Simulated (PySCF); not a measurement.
Gas-phase reaction: 3 BH3 + 3 NH3 → borazine + 6 H2

Energies from PySCF (xtb for GFN2), thermal terms from the rigid-rotor harmonic-oscillator model, ideal gas at 1 bar. † marks an energy on the PBE0/def2-TZVP geometry and frequencies; other levels use their own. MP2 freezes the core. All species are closed-shell singlets. MP2 isn't extrapolated to the basis-set limit; its ΔH°(298 K) is -735.9 kJ in def2-SVP and -678.0 kJ in def2-TZVPP. The harmonic model lacks anharmonicity and excited electronic states, which grow with temperature; levels with a mode under 35 cm⁻¹ are left out.

ΔH° and ΔS° at 298 K: BLYP/def2-TZVP† -662 kJ, -72 J/K; GFN2-xTB -404 kJ, -65 J/K; HF/def2-TZVP† -557 kJ, -72 J/K; MP2/def2-SVP† -736 kJ, -72 J/K.

Problem. With the heat capacities included, give log10 K (1 bar) at 500, 600, 800, 1600, 2500 K from BLYP/def2-TZVP†, GFN2-xTB, HF/def2-TZVP†, MP2/def2-SVP†.

Solution. 
| T (K) | BLYP/def2-TZVP† | GFN2-xTB | HF/def2-TZVP† | MP2/def2-SVP† |
|---|---|---|---|---|
| 500 | 65.8 | 39.2 | 54.7 | 73.5 |
| 600 | 54.5 | 32.4 | 45.3 | 60.9 |
| 800 | 40.7 | 24.2 | 33.8 | 45.5 |
| 1600 | 20.5 | 12.6 | 17.1 | 23.0 |
| 2500 | 13.6 | 8.7 | 11.4 | 15.1 |
